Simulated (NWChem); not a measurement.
```
          SMILES   formula       geometry optimised at
-  -------------  --------  --------------------------
A  O[Si](F)(F)CF  CH3F3OSi  B3LYP/6-31G* (spherical d)
B       FB1OCCO1  C2H4BFO2  B3LYP/6-31G* (spherical d)
C    O(C)B(C=O)F  C2H4BFO2  B3LYP/6-31G* (spherical d)
D    OB(O)/C=C\F  C2H4BFO2  B3LYP/6-31G* (spherical d)
```

Question: Rank by dipole moment, lowest first, as NWChem gives it at CAM-B3LYP/def2-TZVP. Flexible species stand in one conformer each, which need not be the lowest.

Answer: C (0.88 D), A (2.19 D), B (3.46 D), D (3.94 D)
